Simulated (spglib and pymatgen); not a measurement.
**Sr(CoAs)2 in I4/mmm**

Space group I4/mmm (No. 139); a = b = 3.982 Å, c = 11.449 Å, α = β = γ = 90.00°

```csv
atom,site,symmetry,x,y,z
Sr,2a,4/mmm,0.0000,0.0000,0.0000
Co,4d,-4m2,0.0000,0.5000,0.2500
As,4e,4mm,0.0000,0.0000,0.3514
```

In the conventional cell, repeated periodically, the Co atom at (0.0000, 0.5000, 0.2500) of the first cell is replaced by Sc; no atom relaxes.

### Question
Which space group has the crystal after this change?

### Answer
Tetragonal, point group -42m (order 8, from 16), Pearson symbol tP10. (No energy is implied.) Sites in one of the equivalent settings:

Space group P-4m2 (No. 115); a = b = 3.9815 Å, c = 11.4487 Å, α = β = γ = 90.00°

| atom | site | symmetry | x | y | z |
|---|---|---|---|---|---|
| Sr | 2g | 2mm. | 0.0000 | 0.5000 | 0.2500 |
| Sc | 1b | -4m2 | 0.5000 | 0.5000 | 0.0000 |
| Co | 1a | -4m2 | 0.0000 | 0.0000 | 0.0000 |
| As | 2g | 2mm. | 0.5000 | 0.0000 | 0.1014 |
| Co | 1d | -4m2 | 0.0000 | 0.0000 | 0.5000 |
| Co | 1c | -4m2 | 0.5000 | 0.5000 | 0.5000 |
| As | 2g | 2mm. | 0.5000 | 0.0000 | 0.3986 |

The structure is the DFT-relaxed one (GGA, GGA+U or r2SCAN) of Materials Project entry mp-571203. Analysis: spglib and pymatgen, 0.01 Å.
